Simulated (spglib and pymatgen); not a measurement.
## AlGaP2: a form to analyse

```
CELL_PARAMETERS angstrom
      3.86549     0.00000     0.00000
      0.00000     3.86549     0.00000
      0.00000     0.00000     5.45561
ATOMIC_POSITIONS crystal
  Al 0.50000 0.50000 0.50000
  Ga 0.00000 0.00000 0.00000
  P  0.00000 0.50000 0.25039
  P  0.50000 0.00000 0.74961
```

**Question.** Give the reciprocal lattice vectors (with 2π) and the volume of the Brillouin zone.

**Answer.** rows in 1/Å:
```
1.6255  0.0000  0.0000
0.0000  1.6255  0.0000
0.0000  0.0000  1.1517
```

Zone volume 3.043 Å⁻³.

**Question.** Reduce the Γ-centred 11×11×8 Monkhorst–Pack mesh by symmetry and time reversal: how many points are left?

**Answer.** 105 of 968.

Coordinates from mp-1228888 of the Materials Project (computed, not measured). Analysis: spglib and pymatgen, 0.01 Å.
